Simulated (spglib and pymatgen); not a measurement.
# MnCO3: a form to analyse

```cif
data_C2Mn2O6
_chemical_formula_sum 'Mn2 C2 O6'
_space_group_name_H-M_alt 'P-1'
_space_group_IT_number 2
_space_group_name_Hall '-P 1'
_cell_length_a 3.85138
_cell_length_b 4.86730
_cell_length_c 6.19998
_cell_angle_alpha 89.539
_cell_angle_beta 73.788
_cell_angle_gamma 89.885
loop_
_atom_site_label
_atom_site_type_symbol
_atom_site_symmetry_multiplicity
_atom_site_Wyckoff_symbol
_atom_site_fract_x
_atom_site_fract_y
_atom_site_fract_z
_atom_site_occupancy
Mn1 Mn 2 i 0.49190 0.18665 0.75015 1
C1 C 2 i 0.00100 0.31220 0.24990 1
O1 O 2 i 0.00820 0.57910 0.24880 1
O2 O 2 i 0.25970 0.17390 0.11590 1
O3 O 2 i 0.73370 0.18060 0.38440 1
```

List the strongest reflections for Mo Kα radiation (λ = 0.71073 Å).

Simulated powder pattern, Mo Kα, λ = 0.71073 Å (kinematic, ideal powder, no thermal factors, no anomalous dispersion; the 30 strongest lines at most, above 1 %, up to 2θ = 45°):

```tsv
2θ (°)	d (Å)	I/Imax (%)	hkl
8.37	4.867	15	(010)
10.78	3.783	23	(011)
10.86	3.754	21	(0 -1 1)
11.03	3.698	23	(100)
13.71	2.977	100	(002)
13.86	2.945	54	(110)+(1 -1 0)
14.00	2.915	79	(111)
14.06	2.903	84	(1 -1 1)
16.79	2.434	30	(020)
19.91	2.055	21	(-1 0 2)
20.13	2.033	19	(1 -2 0)+(120)
20.21	2.025	23	(121)
20.30	2.017	19	(1 -2 1)
21.59	1.897	10	(-1 1 2)
21.68	1.890	13	(1 1 -2)
22.13	1.852	19	(113)
22.16	1.849	10	(200)
22.24	1.843	23	(013)+(-1 2 1)
22.25	1.842	21	(1 -1 3)
22.36	1.833	20	(0 -1 3)
22.59	1.814	23	(202)
22.89	1.791	17	(211)
22.92	1.788	19	(2 -1 1)
25.31	1.622	14	(030)
26.40	1.556	9.4	(-2 1 1)
26.44	1.554	8.9	(2 1 -1)
26.73	1.537	10	(1 -2 3)+(104)
27.68	1.486	14	(130)+(1 -3 0)
29.31	1.405	12	(-2 0 2)
30.30	1.360	15	(204)
```

The structure is the DFT-relaxed one (GGA, GGA+U or r2SCAN) of Materials Project entry mp-1078473. Worked out with spglib and pymatgen to 0.01 Å.
